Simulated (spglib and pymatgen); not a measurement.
V₃O₅ structure problem

The cell below is in an arbitrary setting: basis, origin, orientation and order of atoms are not standard.

```
V3O5
1.0
   -2.64715     0.00000     6.50329
  -12.69583     0.00000     6.50329
   -7.67149    -2.49130     6.50329
O V
10 6
Cartesian
 -7.26103  -0.57188   5.89003
-10.50606  -0.57188   9.86731
-16.85397  -1.48459  13.11896
-13.60895  -1.48459   9.14167
 -8.88355  -1.30527   7.87867
 -6.03295  -0.52828   8.45044
-11.73414  -0.52828   7.30690
 -8.03338  -1.52819  10.55855
-15.23146  -0.75120  11.13032
-12.38086  -1.52819  11.70209
 -9.54533  -2.27388   9.50449
-16.61081  -2.29765  11.32600
-15.17569  -2.25012  14.18628
-17.93438  -2.25012  14.57764
-13.85211  -2.29765  10.93463
-10.86891  -2.27388  12.75614
```

Question: Determine the space group and list the independent atoms.

Answer: Monoclinic, point group 2/m, Pearson symbol mS32; the primitive cell holds 16 atoms. Sites, in one of the equivalent choices of origin:

Space group C2/c (No. 15); a = 10.0487 Å, b = 4.9826 Å, c = 7.0214 Å, α = 90.00°, β = 112.15°, γ = 90.00°

```
atom  site  symmetry       x       y       z
----  ----  --------  ------  ------  ------
V       8f         1  0.1293  0.0048  0.7199
V       4b        -1  0.0000  0.5000  0.0000
O       8f         1  0.3068  0.1497  0.3379
O       8f         1  0.4191  0.3416  0.0558
O       4e         2  0.0000  0.3056  0.2500
```

Structure: Materials Project mp-30987, relaxed with DFT. Worked out with spglib and pymatgen to 0.01 Å.
